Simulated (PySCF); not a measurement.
Gas-phase reaction: NO + C ⇌ N + CO

Computed with PySCF and rigid-rotor harmonic-oscillator thermochemistry at 1 bar. Table values come from the NASA 1993 polynomials. † marks an energy on the PBE0/def2-TZVP geometry and frequencies; other levels use their own. MP2 and CCSD(T) freeze the core. 6-31G* has spherical d functions here. Open shells (unrestricted): NO (multiplicity 2, electronic degeneracy 4), C (multiplicity 3, electronic degeneracy 9), N (multiplicity 4); the rest are closed-shell singlets. Spin-orbit splitting is ignored; it lowers the true energy and changes the entropy of NO, C. B3LYP is the form with VWN-RPA correlation. MP2 isn't extrapolated to the basis-set limit; its ΔH°(298 K) is -486.8 kJ in def2-SVP and -471.1 kJ in def2-TZVPP. CCSD(T) isn't extrapolated to the basis-set limit; its ΔH°(298 K) is -468.6 kJ in def2-SVP and -452.4 kJ in def2-TZVPP. The harmonic model lacks anharmonicity and excited electronic states, which grow with temperature; levels with a mode under 35 cm⁻¹ are left out.

log10 K (1 bar standard state):

```csv
T (K),table,B3LYP/6-31G*,BLYP/def2-TZVP†,CCSD(T)/def2-TZVPP†,MP2/def2-SVP†
600,37.9,35.5,33.8,38.4,41.4
800,28.2,26.4,25.1,28.6,30.8
1000,22.3,20.9,19.9,22.7,24.5
1200,18.4,17.3,16.4,18.7,20.2
1600,13.6,12.7,12.1,13.8,14.9
```
Ten kJ in ΔG° is worth 0.87 decades in K at 600 K and 0.33 at 1600 K.
